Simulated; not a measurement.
# Lattice dynamics of Mg2HN (built on the sites of a database entry of Ba2HN), part 3 of 3

How does Mg2HN (built on the sites of a database entry of Ba2HN) vibrate, and is this structure a minimum?

DFT PBEsol, scalar-relativistic, plane waves, PAW.

So far. Step 4 (Tight relaxation): The largest force component left is 0.23 meV/Å and the pressure is -0.002 GPa, within the tolerances set. The cell now holds 11.01 Å³/atom. Step 5 (Zone-centre response): Before it was imposed, the acoustic sum rule was missed by 3.7e-4 eV/Å² and the charge sum rule by 0.0015 e. Small misses are needed for a sound result but don't prove that mesh and cutoff are converged. The relaxed cell has a = 3.170, c = 15.173 Å (conventional setting).

The structure was built from a prototype and need not be the compound's stable phase.

## Step 6: The dispersion

Stability and thermal properties need the whole zone. Linear response on a 3×3×3 q mesh gives force constants as far as a supercell of that size would, and the tensors from the zone-centre run are typed in so that the long-range dipole term is interpolated apart.

The input, input.yaml:

```yaml
crystal:
  lattice:
    - [1.5852170956, 0.9152238092, 5.0577676602]
    - [-1.5852170956, 0.9152238092, 5.0577676602]
    - [0.0, -1.8304527415, 5.0577667331]
  atoms:
    - { symbol: Mg, position: [0.2343292218, 0.2343292218, 0.2343292218] }
    - { symbol: Mg, position: [0.7656707782, 0.7656707782, 0.7656707782] }
    - { symbol: H, position: [0.0, 0.0, 0.0] }
    - { symbol: "N", position: [0.5, 0.5, 0.5] }
kpoints:
  mp_grid: { grid: [9, 9, 9] }
hamiltonian:
  xc: pbesol
scf:
  occupations: { method: fixed }
output:
  eigenvalues: true
phonons:
  method: dfpt
  qmesh: [3, 3, 3]
  temperatures: { t_max: 1000, t_step: 50 }
  qpath:
    path:
      - [[0.0, 0.0, 0.0], [0.5, 0.5, 0.5], [0.81150366, 0.18849634, 0.5]]
      - [[0.5, -0.18849634, 0.18849634], [0.5, 0.0, 0.0], [0.0, 0.0, 0.0], [0.34424817, -0.34424817, 0.0]]
      - [[0.65575183, 0.0, 0.34424817], [0.5, 0.0, 0.5], [0.0, 0.0, 0.0]]
    npoints: 10
  non_analytic_term:
    high_frequency_dielectric_tensor: [[5.4466, 0.0, 0.0], [0.0, 5.4466, 0.0], [0.0, 0.0, 6.4801]]
    born_effective_charges:
      - { species: Mg, tensor: [[1.9445, 0.0, 0.0], [0.0, 1.9445, 0.0], [0.0, 0.0, 1.8572]] }
      - { species: Mg, tensor: [[1.9445, 0.0, 0.0], [0.0, 1.9445, 0.0], [0.0, 0.0, 1.8572]] }
      - { species: H, tensor: [[-1.1754, 0.0, 0.0], [0.0, -1.1754, 0.0], [0.0, 0.0, -1.1686]] }
      - { species: "N", tensor: [[-2.7136, 0.0, 0.0], [0.0, -2.7136, 0.0], [0.0, 0.0, -2.5458]] }
    source: "zone-centre run at this cell"
```

Run with:

```
$ dft run input.yaml --threads 4 --pin off --max-ram 7168MiB --backend cpu --events-out ev --progress --plain --runs-dir out
```

Numbers of over 12 decimals in the logs are rounded to 6 here.

The program printed:

```text
Warning: phonons: the dynamical matrix that this run interpolates holds no multipole term above the dipole-dipole one, and a site of this crystal is no centre of inversion, so its interpolated transverse optical and acoustic branches and sound speeds can stay off near Gamma, and the density of states and the thermodynamics with them. What a run solves at a wave vector of phonons.qpoints, Gamma apart, where the deck admits one, is free of this, and under fd what a larger phonons.supercell samples
[...]
Crystal: 4 atoms, lattice volume = 44.028 Å³
Basis set: ecut = 420 eV, 845 PW (Γ), exchange–correlation on 72×72×72 points (8 copies of the dense FFT grid, shifted against one another)
Bands: 17, of which v1, the nominal top of the filled ones, is band 13 counted from 1 (12 counted from 0)
Symmetry: 12 space group operations
k-points: 85 of 729
[...]
SCF iter   1: F=—  HF=-4220.472901 eV  |F-HF|=—  |Δ(HF+E_count)|=         —  Δρ=7.68e-3  dr2=2.57e-2  ethr=1.77e-3  ⟨swp⟩=4.5  Hψ=6125  notcnv=0  defer=152
[...]
SCF iter   8: F=-4220.462632 eV  HF=-4220.462632 eV  |F-HF|=1.82e-12  |Δ(HF+E_count)|=  3.73e-11  Δρ=9.25e-8  dr2=1.27e-12  ethr=1.00e-12  ⟨swp⟩=6.5  Hψ=7461  notcnv=0
SCF 1 converged in 8 iterations: F = -4220.462632 eV  dr2 = 1.27e-12
[...]
DFPT response loops at q = (0, 0, 0) (fractional): preconditioner auto → Resta (q_TF=auto, 2.499 Å⁻¹)  ε∞=7.2 (no band partly filled); β = 1.00, the filter's whole step (`scf.mixing.beta` (0.50) is not read by the response loops at its default; to damp them type it under 1.00, their step now; it binds the ground state too); Broyden in place of MSR1
[...]
SCF converged after 8 iterations
Free energy (F): -4220.462632 eV
[...]
Internal energy: -4220.462632 eV  (E = F + TS)
E sigma→0 (E₀):  -4220.462632 eV
Fermi energy:    6.681875 eV
[...]
--- Band table (eV; the first three rows and the last of 85) ---
  k-point 0: bands = [... 9 lower, 0.8306, 3.2020, 6.6808, 6.6808, 12.6255, 12.7029, 15.3698, 18.7139]
  k-point 1: bands = [... 9 lower, 0.9679, 3.4047, 6.0790, 6.5709, 12.4373, 13.3323, 14.2854, 17.5848]
  k-point 2: bands = [... 9 lower, 1.3492, 3.9362, 4.9155, 6.3118, 11.8165, 11.9923, 14.5747, 16.4005]
  k-point 84: bands = [... 9 lower, -0.0965, 5.8472, 5.9400, 6.5703, 9.5968, 14.4351, 14.9462, 16.8830]
--- Phonons (Γ-DFPT): 6 representative perturbations + reference (Σ response iterations 20) ---
  ASR residual: 4.462e-5 → 0.000e0 eV/Å²; symmetrization residual: 6.816e-5 eV/Å²
  ASR residual per site (eV/Å²): 3.04e-5 3.04e-5 4.45e-5 4.46e-5
[...]
--- Phonons (arbitrary-q DFPT): 6 irreducible q on the 3×3×3 mesh ---
  q = [0.0000, 0.0000, 0.0000] (star 1, of the zone-centre solve; hermiticity 6.17e-6, symmetrization 3.08e-6): -0.00 0.00 0.00 290.75 290.75 325.95 325.95 415.41 448.93 527.63 527.63 814.00
  q = [0.0000, 0.0000, 0.3333] (star 6, 9 solved perturbations on 405 of 729 k-point pairs; hermiticity 1.12e-7, symmetrization 1.68e-12): 153.24 201.11 266.58 271.67 346.18 389.17 438.92 472.96 542.88 619.33 759.38 823.98
  q = [0.0000, 0.3333, 0.3333] (star 6, 6 solved perturbations in 3402 linear systems a pass and spin channel, the states on 729 of 729 k-point pairs; hermiticity 5.75e-5, symmetrization 2.88e-5): 127.31 181.76 262.26 264.49 322.13 405.47 422.93 461.47 552.43 599.13 728.48 825.62
[...]
sum rule: each row above includes the acoustic sum rule's correction from the zone centre's row sums; it moved no ω² by more than (3.47 cm⁻¹)²
  mesh force constants: q→R imaginary residual 0.00e0; ASR residual 4.462e-5 → 0.000e0 eV/Å²; symmetrization residual 3.553e-15 eV/Å²
  interpolated dispersion: 74 rows × 12 modes
  density of states and harmonic sums: on the 24×24×24 q-mesh, interpolated from the force constants of a 3×3×3 supercell (with the dipole–dipole term of supplied tensors)
  largest difference from the sums on the solved wave vectors: F 1.49e-2 eV, S 2.47e-5 and C_V 9.32e-6 eV/K
  zero-point energy: 0.321967 eV/cell   skipped modes (ω ≤ 0): 3   left out of the sums: 1.81e-5 of the cell's modes: C_V's classical limit lies that fraction below 3 k_B per atom; for a crystal, a wire or a layer, F and S can be off by more, and a phonons.interpolated_qmesh denser along its periods is the remedy for the sampling
```

Run time: 12 min. Hardware: 4 threads of Arm Neoverse N1, shared host; peak memory 1.5 GiB; 47 min of CPU time.

Numbers from this step:

```
sum-rule residual before enforcement                    : 4.46e-5 eV/Å²
lowest frequency on the path                            : 0 cm⁻¹
highest frequency on the path or at a solved wavevector : 929.8 cm⁻¹
mean frequency                                          : 432.8 cm⁻¹
Debye temperature (second moment)                       : 892 K
logarithmic mean frequency                              : 378 cm⁻¹
lowest mode on the q mesh (acoustic modes at Γ apart)   : 56.45 cm⁻¹
zero-point energy per atom                              : 80.49 meV
heat capacity at 300 K                                  : 17.41 J/(mol atoms K)
vibrational entropy at 300 K                            : 14.63 J/(mol atoms K)
```

Frequencies (cm⁻¹) solved at each irreducible wavevector; negative means imaginary. Frequencies by wavevector, by row:

| q in reciprocal lattice units | star | mode 1 | mode 2 | mode 3 | mode 4 | mode 10 | mode 11 | mode 12 |
| --- | --- | --- | --- | --- | --- | --- | --- | --- |
| 0 0 0 | 1 | 0 | 0 | 0 | 290.8 | 527.6 | 527.6 | 814 |
| 0 0 0.3333 | 6 | 153.2 | 201.1 | 266.6 | 271.7 | 619.3 | 759.4 | 824 |
| 0 0.3333 0.3333 | 6 | 127.3 | 181.8 | 262.3 | 264.5 | 599.1 | 728.5 | 825.6 |
| 0 0.3333 -0.3333 | 6 | 161.9 | 240.2 | 243.5 | 337.7 | 655.2 | 686.2 | 811 |
| 0.3333 0.3333 0.3333 | 2 | 56.5 | 56.5 | 124.2 | 286.3 | 524 | 597.4 | 926.9 |
| 0.3333 0.3333 -0.3333 | 6 | 166.1 | 166.4 | 227.2 | 280.3 | 606.8 | 702.5 | 844.3 |

Interpolated from a 3×3×3 q mesh, with the LO-TO term (at Γ the limit along the path; where Γ stands inside the path, tables give the limit on arrival). The phonon branches at the labelled points (cm⁻¹):

| point | branch 1 | branch 2 | branch 3 | branch 4 | branch 9 | branch 10 | branch 11 | branch 12 |
| --- | --- | --- | --- | --- | --- | --- | --- | --- |
| Γ | 0 | 0 | 0 | 291 | 528 | 528 | 595 | 918 |
| halfway | 49 | 49 | 100 | 287 | 525 | 525 | 597 | 924 |
| T | 62 | 62 | 145 | 286 | 522 | 522 | 598 | 930 |
| halfway | 136 | 154 | 223 | 288 | 538 | 587 | 677 | 860 |
| H2 | 163 | 237 | 242 | 341 | 587 | 666 | 666 | 812 |
| jump to H0 | 163 | 237 | 242 | 341 | 587 | 666 | 666 | 812 |
| halfway | 189 | 215 | 268 | 293 | 568 | 638 | 744 | 816 |
| L | 205 | 229 | 255 | 263 | 547 | 645 | 774 | 824 |
| halfway | 113 | 168 | 240 | 273 | 538 | 585 | 753 | 825 |
| Γ | 0 | 0 | 0 | 291 | 485 | 528 | 759 | 829 |
| halfway | 108 | 198 | 266 | 304 | 554 | 592 | 765 | 810 |
| S0 | 164 | 239 | 241 | 338 | 587 | 662 | 675 | 811 |
| jump to S2 | 164 | 239 | 241 | 338 | 587 | 662 | 675 | 811 |
| halfway | 166 | 228 | 242 | 279 | 597 | 606 | 698 | 813 |
| F | 160 | 208 | 240 | 267 | 566 | 614 | 710 | 814 |
| halfway | 99 | 148 | 262 | 265 | 542 | 573 | 735 | 836 |
| Γ | 0 | 0 | 0 | 291 | 489 | 528 | 732 | 850 |

Tetrahedra on a 24×24×24 mesh, mean over bins of 10 cm-1. Interpolated from a 3×3×3 q mesh. The phonon density of states by wavenumber; read off at these points:

| wavenumber (cm⁻¹) | phonon density of states (1/cm⁻¹/cell) |
| --- | --- |
| 5 | 1.0e-5 |
| 35 | 6.6e-4 |
| 55 | 0.00198 |
| 85 | 0.00463 |
| 105 | 0.00692 |
| 135 | 0.0139 |
| 155 | 0.0171 |
| 185 | 0.0131 |
| 205 | 0.0142 |
| 235 | 0.0193 |
| 255 | 0.0279 |
| 265 | 0.0307 |
| 285 | 0.0379 |
| 305 | 0.0152 |
| 335 | 0.0187 |
| 355 | 0.0176 |
| 385 | 0.0252 |
| 395 | 0.0321 |
| 405 | 0.0277 |
| 415 | 0.0429 |
| 435 | 0.0217 |
| 455 | 0.00619 |
| 485 | 0.00745 |
| 505 | 0.00809 |
| 535 | 0.0253 |
| 555 | 0.0259 |
| 585 | 0.0147 |
| 605 | 0.0166 |
| 635 | 0.0130 |
| 655 | 0.00268 |
| 685 | 0.00702 |
| 705 | 0.0122 |
| 735 | 0.00893 |
| 755 | 0.00929 |
| 785 | 0 |
| 805 | 5.9e-4 |
| 815 | 0.0421 |
| 835 | 0.0104 |
| 855 | 0.00515 |
| 885 | 0.00253 |
| 905 | 0.00172 |
| 935 | 0 |

The partial phonon density of states has structure finer than the step of the table below, so its rows give means over 50 cm⁻¹, whole bins alone (the curve runs from -10 to 968 cm⁻¹). Peaks (cm⁻¹: height): H 402.0: 0.00546, 709.4: 0.00852, 813.9: 0.0254; Mg 168.3: 0.0154, 279.0: 0.0281, 322.0: 0.0183, 395.8: 0.0205; N 162.2: 0.00493, 420.4: 0.0150, 549.5: 0.0185, 611.0: 0.0147.

Phonopy on the run's constants, 21x21x21 mesh, Gaussian sigma 7.0 cm-1. Interpolated from a 3×3×3 q mesh. Table of partial phonon density of states by wavenumber; means over each step; values in 1/cm⁻¹/cell:

| wavenumber (cm⁻¹) | H | Mg | N |
| --- | --- | --- | --- |
| 50 | 2.8e-5 | 0.00143 | 3.9e-4 |
| 100 | 1.3e-4 | 0.00527 | 0.00133 |
| 150 | 7.1e-4 | 0.0124 | 0.00351 |
| 200 | 6.0e-4 | 0.0128 | 0.00161 |
| 250 | 5.9e-4 | 0.0227 | 0.00115 |
| 300 | 8.1e-4 | 0.0204 | 0.00112 |
| 350 | 0.00148 | 0.0134 | 0.00119 |
| 400 | 0.00485 | 0.0185 | 0.00697 |
| 450 | 0.00395 | 0.00570 | 0.00421 |
| 500 | 0.00507 | 0.00147 | 0.00221 |
| 550 | 0.00444 | 0.00295 | 0.0157 |
| 600 | 0.00341 | 8.6e-4 | 0.0122 |
| 650 | 0.00195 | 3.9e-4 | 0.00433 |
| 700 | 0.00673 | 6.7e-4 | 0.00185 |
| 750 | 0.00639 | 6.6e-4 | 0.00109 |
| 800 | 0.00971 | 1.4e-4 | 5.1e-4 |
| 850 | 0.00723 | 1.9e-4 | 5.0e-4 |
| 900 | 0.00182 | 5.3e-5 | 7.2e-5 |

Harmonic thermodynamic functions per atom, from the density of states. Interpolated from a 3×3×3 q mesh. Thermodynamic functions, by row:

| T (K) | F_vib (meV/atom) | S (J/mol-atom/K) | C_V (J/mol-atom/K) |
| --- | --- | --- | --- |
| 0 | 80.49 | 0 | 0 |
| 50 | 80.43 | 0.458 | 1.247 |
| 100 | 79.74 | 2.446 | 5.142 |
| 200 | 74.17 | 8.49 | 12.74 |
| 300 | 62.14 | 14.63 | 17.41 |
| 400 | 44.1 | 20.03 | 20.03 |
| 500 | 20.87 | 24.68 | 21.55 |
| 600 | -6.83 | 28.7 | 22.48 |
| 700 | -38.44 | 32.21 | 23.08 |
| 800 | -73.46 | 35.32 | 23.49 |
| 900 | -111.5 | 38.1 | 23.78 |
| 1000 | -152.3 | 40.62 | 23.99 |

Harmonic mean-square displacement, third of the trace. Interpolated from a 3×3×3 q mesh. Mean square displacements, by row:

| T (K) | Mg1 U_eq (Å²) | Mg2 U_eq (Å²) | H3 U_eq (Å²) | N4 U_eq (Å²) |
| --- | --- | --- | --- | --- |
| 0 | 0.00286 | 0.00286 | 0.0299 | 0.00313 |
| 100 | 0.00363 | 0.00363 | 0.03098 | 0.0038 |
| 300 | 0.00749 | 0.00749 | 0.04082 | 0.00688 |
| 600 | 0.01419 | 0.01419 | 0.06486 | 0.01248 |

Symmetry leaves 6 wavevectors to solve. The lowest mode among them, the acoustic zeros apart, lies at q = (0.333, 0.333, 0.333) and is real, 56.5 cm⁻¹.

## Step 7: Isotope substitution, element H, natural mass 1.008 amu

An isotope changes the mass and not the force constants, so no new electronic calculation is needed; the shifts show which modes move this element.

The same force constants with the mass of H changed from 1.008 to 2.014 u (phonopy, no LO-TO term). Both lists are sorted by frequency; levels can cross, so a row need not hold one and the same mode. Modes under 3 cm⁻¹ are left out. Isotope shifts, by row, the first 40 of 45 rows:

| q | rank | natural mass (cm⁻¹) | changed mass (cm⁻¹) |
| --- | --- | --- | --- |
| 0 0 0 | 4 | 290.8 | 234.3 |
| 0 0 0 | 5 | 290.8 | 234.3 |
| 0 0 0 | 6 | 325.9 | 290.8 |
| 0 0 0 | 7 | 325.9 | 290.8 |
| 0 0 0 | 8 | 415.4 | 387.2 |
| 0 0 0 | 9 | 448.9 | 448.9 |
| 0 0 0 | 10 | 527.6 | 523.4 |
| 0 0 0 | 11 | 527.6 | 523.4 |
| 0 0 0 | 12 | 814 | 622.6 |
| 0 0 0.3333 | 1 | 153.2 | 152.1 |
| 0 0 0.3333 | 2 | 201.1 | 199.2 |
| 0 0 0.3333 | 3 | 266.6 | 256.7 |
| 0 0 0.3333 | 4 | 271.7 | 266.3 |
| 0 0 0.3333 | 5 | 346.2 | 344.3 |
| 0 0 0.3333 | 6 | 389.2 | 352.5 |
| 0 0 0.3333 | 7 | 438.9 | 387.6 |
| 0 0 0.3333 | 8 | 473 | 429.3 |
| 0 0 0.3333 | 9 | 542.9 | 526.1 |
| 0 0 0.3333 | 10 | 619.3 | 540.3 |
| 0 0 0.3333 | 11 | 759.4 | 588.8 |
| 0 0 0.3333 | 12 | 824 | 664.3 |
| 0 0.3333 0.3333 | 1 | 127.3 | 125.1 |
| 0 0.3333 0.3333 | 2 | 181.8 | 175.1 |
| 0 0.3333 0.3333 | 3 | 262.3 | 254.6 |
| 0 0.3333 0.3333 | 4 | 264.5 | 263.9 |
| 0 0.3333 0.3333 | 5 | 322.1 | 302.2 |
| 0 0.3333 0.3333 | 6 | 405.5 | 355.5 |
| 0 0.3333 0.3333 | 7 | 422.9 | 401.2 |
| 0 0.3333 0.3333 | 8 | 461.5 | 414.6 |
| 0 0.3333 0.3333 | 9 | 552.4 | 510.9 |
| 0 0.3333 0.3333 | 10 | 599.1 | 542.5 |
| 0 0.3333 0.3333 | 11 | 728.5 | 587.2 |
| 0 0.3333 0.3333 | 12 | 825.6 | 673.6 |
| 0 0.3333 -0.3333 | 1 | 161.9 | 154.3 |
| 0 0.3333 -0.3333 | 2 | 240.2 | 239.9 |
| 0 0.3333 -0.3333 | 3 | 243.5 | 240.4 |
| 0 0.3333 -0.3333 | 4 | 337.7 | 334.4 |
| 0 0.3333 -0.3333 | 5 | 352.9 | 338.9 |
| 0 0.3333 -0.3333 | 6 | 376.2 | 376.2 |
| 0 0.3333 -0.3333 | 7 | 411.7 | 393.8 |

A mode of this element alone would shift by -29.26 %. The highest zone-centre frequency without the field goes from 814.0 to 622.6 cm⁻¹ (-23.5 %). The product of the frequency ratios over all optical modes at Γ is 0.362; the product rule, (m/m′)^(3k/2) (M′/M)^(3/2) with k = 1 such atoms and M the mass of the cell, gives 0.362.

## Step 8: Isotope substitution, element Mg, natural mass 24.305 amu

The same for Mg, from 24.30 to 25.98 u.

The same force constants with the mass of Mg changed from 24.305 to 25.983 u (phonopy, no LO-TO term). Both lists are sorted by frequency; levels can cross, so a row need not hold one and the same mode. Modes under 3 cm⁻¹ are left out. Isotope shifts, by row, the first 40 of 45 rows:

| q | rank | natural mass (cm⁻¹) | changed mass (cm⁻¹) |
| --- | --- | --- | --- |
| 0 0 0 | 4 | 290.8 | 281.2 |
| 0 0 0 | 5 | 290.8 | 281.2 |
| 0 0 0 | 6 | 325.9 | 325.5 |
| 0 0 0 | 7 | 325.9 | 325.5 |
| 0 0 0 | 8 | 415.4 | 412.3 |
| 0 0 0 | 9 | 448.9 | 434.2 |
| 0 0 0 | 10 | 527.6 | 524.3 |
| 0 0 0 | 11 | 527.6 | 524.3 |
| 0 0 0 | 12 | 814 | 813.9 |
| 0 0 0.3333 | 1 | 153.2 | 148.9 |
| 0 0 0.3333 | 2 | 201.1 | 195.3 |
| 0 0 0.3333 | 3 | 266.6 | 258.7 |
| 0 0 0.3333 | 4 | 271.7 | 263.7 |
| 0 0 0.3333 | 5 | 346.2 | 335.4 |
| 0 0 0.3333 | 6 | 389.2 | 376.7 |
| 0 0 0.3333 | 7 | 438.9 | 436.2 |
| 0 0 0.3333 | 8 | 473 | 471.8 |
| 0 0 0.3333 | 9 | 542.9 | 540.2 |
| 0 0 0.3333 | 10 | 619.3 | 618.6 |
| 0 0 0.3333 | 11 | 759.4 | 757.8 |
| 0 0 0.3333 | 12 | 824 | 823.2 |
| 0 0.3333 0.3333 | 1 | 127.3 | 124.3 |
| 0 0.3333 0.3333 | 2 | 181.8 | 177.2 |
| 0 0.3333 0.3333 | 3 | 262.3 | 254.1 |
| 0 0.3333 0.3333 | 4 | 264.5 | 256.3 |
| 0 0.3333 0.3333 | 5 | 322.1 | 313.4 |
| 0 0.3333 0.3333 | 6 | 405.5 | 395.5 |
| 0 0.3333 0.3333 | 7 | 422.9 | 414.5 |
| 0 0.3333 0.3333 | 8 | 461.5 | 458.5 |
| 0 0.3333 0.3333 | 9 | 552.4 | 550.8 |
| 0 0.3333 0.3333 | 10 | 599.1 | 597.8 |
| 0 0.3333 0.3333 | 11 | 728.5 | 726.2 |
| 0 0.3333 0.3333 | 12 | 825.6 | 825.3 |
| 0 0.3333 -0.3333 | 1 | 161.9 | 158.6 |
| 0 0.3333 -0.3333 | 2 | 240.2 | 232.6 |
| 0 0.3333 -0.3333 | 3 | 243.5 | 235.7 |
| 0 0.3333 -0.3333 | 4 | 337.7 | 327.3 |
| 0 0.3333 -0.3333 | 5 | 352.9 | 342 |
| 0 0.3333 -0.3333 | 6 | 376.2 | 364.3 |
| 0 0.3333 -0.3333 | 7 | 411.7 | 406.5 |

A mode of this element alone would shift by -3.28 %. The highest zone-centre frequency without the field goes from 814.0 to 813.9 cm⁻¹ (-0.0 %). The product of the frequency ratios over all optical modes at Γ is 0.884; the product rule, (m/m′)^(3k/2) (M′/M)^(3/2) with k = 2 such atoms and M the mass of the cell, gives 0.884.

## Step 9: Another isotope, element N, natural mass 14.007 amu

The same for N, from 14.01 to 15.00 u.

A mode of this element alone would shift by -3.37 %. The highest zone-centre frequency without the field goes from 814.0 to 810.6 cm⁻¹ (-0.4 %). The product of the frequency ratios over all optical modes at Γ is 0.924; the product rule, (m/m′)^(3k/2) (M′/M)^(3/2) with k = 1 such atoms and M the mass of the cell, gives 0.924.

## Step 10: Outcome

```json
{"space group after relaxation (within 0.01 Å)": "R-3m", "volume per atom": "11.0 Å³", "gap on the k-mesh": "1.17 eV", "highest optical mode at the zone centre (no LO-TO term)": "814 cm⁻¹", "top of the zone-centre spectrum with the field": "918 cm⁻¹", "lowest optical zone-centre mode": "291 cm⁻¹", "mean high-frequency dielectric constant": "5.79", "mean static dielectric constant": "23.0", "largest Born charge (third of the trace)": "-2.66 e", "lowest mode on the q mesh (acoustic modes at Γ apart)": "56.5 cm⁻¹", "highest frequency on the path or at a solved wavevector": "930 cm⁻¹", "zero-point energy per atom": "80.5 meV", "heat capacity at 300 K": "17.4 J/(mol atoms K)", "vibrational entropy at 300 K": "14.6 J/(mol atoms K)", "Debye temperature (second moment)": "892 K", "imaginary modes on the 3×3×3 q mesh": "none"}
```

In words: The structure is a minimum as far as tested: no mode is imaginary at the 6 irreducible wavevectors of the 3×3×3 mesh, and the softest away from the acoustic zeros lies at 56 cm⁻¹. Without the field, the optical modes at Γ span 291 to 814 cm⁻¹. The highest mode in this list at Γ, 814.0 cm⁻¹, is mostly motion of H (87 % of the kinetic energy). With the macroscopic field of the longitudinal modes the top of the zone-centre spectrum lies at 918 cm⁻¹, against 814 cm⁻¹ without it. Lattice motion raises the mean dielectric constant from 5.791 to 22.97. The strongest infrared line is at 326 cm⁻¹. Averaged over orientations, the strongest Raman line at 532 nm and 300 K is at 449 cm⁻¹. The tensors are the static, non-resonant ones, while 532 nm light (2.33 eV) lies above the computed gap. The program warns that the interpolation holds no quadrupole term, so branches close to Γ can be off in this crystal. The starting cell was built on a prototype and not taken from a measurement, so the phase need not exist. These are harmonic frequencies at zero temperature: anharmonic shifts, linewidths and thermal expansion are left out.

[Logs are printed without paths, hosts, clocks, repeated set-up lines and the standing remarks that a program may print on its own settings, such as how far it seeks lower states.]

[Hosts, paths, dates, database ids (printed as entryN), source tags and the programs' standing remarks are cut or masked in the printed files.]
